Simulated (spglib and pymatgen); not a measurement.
Film: ScIr, Pm-3m (No. 221), a = b = c = 3.2184 Å, α = β = γ = 90.00°.

Substrate: Cu, Fm-3m (No. 225), a = b = c = 3.5774 Å, α = β = γ = 90.00°; face (110).

**Question.** How well do low-index faces of ScIr match Cu (110)? Give a small common cell within about 3 % in length and 1 % in angle.

**Answer.** One answer among several that fit: lattice matching after Zur and McGill, cells up to 250 Å², about 3 % in length and 1 % in angle, strain as put on the film; geometry alone, chemistry at the interface ignored.

```csv
film face,film meshes,substrate meshes,area (Å²),side 1 (Å),side 2 (Å),angle (°),strain 1 (%),strain 2 (%)
(001),16,19,171.9,10.43,16.59,83.6,+2.5,+1.1
(110),11,17,153.8,10.43,14.75,90.0,-2.3,-2.3
(111),13,26,235.3,12.39,19.43,77.7,+2.9,-2.1
(211),4,11,99.5,10.43,10.73,62.8,-2.3,+0.5
```

Cu: Structure: Materials Project mp-30, relaxed with DFT.

Coordinates from mp-1129 of the Materials Project (computed, not measured). By spglib and pymatgen, symprec 0.01 Å.
